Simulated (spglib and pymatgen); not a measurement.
## TcF$_{6}$ in Pnma

Space group Pnma (No. 62); a = 9.1975 Å, b = 8.4903 Å, c = 4.8625 Å, α = β = γ = 90.00°

| atom | site | symmetry | x | y | z |
|---|---|---|---|---|---|
| Tc | 4c | .m. | 0.1293 | 0.2500 | 0.0803 |
| F | 4c | .m. | 0.0112 | 0.2500 | 0.7751 |
| F | 4c | .m. | 0.2476 | 0.2500 | 0.3858 |
| F | 8d | 1 | 0.0175 | 0.0961 | 0.2329 |
| F | 8d | 1 | 0.2413 | 0.0959 | 0.9298 |

Question: Generate every atomic position in the conventional cell.

Answer: 28 atoms, in fractional coordinates:

```
atom       x       y       z
----  ------  ------  ------
Tc    0.1293  0.2500  0.0803
Tc    0.3707  0.7500  0.5803
Tc    0.6293  0.2500  0.4197
Tc    0.8707  0.7500  0.9197
F     0.0112  0.2500  0.7751
F     0.4888  0.7500  0.2751
F     0.5112  0.2500  0.7249
F     0.9888  0.7500  0.2249
F     0.2476  0.2500  0.3858
F     0.2524  0.7500  0.8858
F     0.7476  0.2500  0.1142
F     0.7524  0.7500  0.6142
F     0.0175  0.0961  0.2329
F     0.0175  0.4039  0.2329
F     0.4825  0.5961  0.7329
F     0.4825  0.9039  0.7329
F     0.5175  0.0961  0.2671
F     0.5175  0.4039  0.2671
F     0.9825  0.5961  0.7671
F     0.9825  0.9039  0.7671
F     0.2413  0.0959  0.9298
F     0.2413  0.4041  0.9298
F     0.2587  0.5959  0.4298
F     0.2587  0.9041  0.4298
F     0.7413  0.0959  0.5702
F     0.7413  0.4041  0.5702
F     0.7587  0.5959  0.0702
F     0.7587  0.9041  0.0702
```

Coordinates from mp-1208328 of the Materials Project (computed, not measured). Worked out with spglib and pymatgen to 0.01 Å.
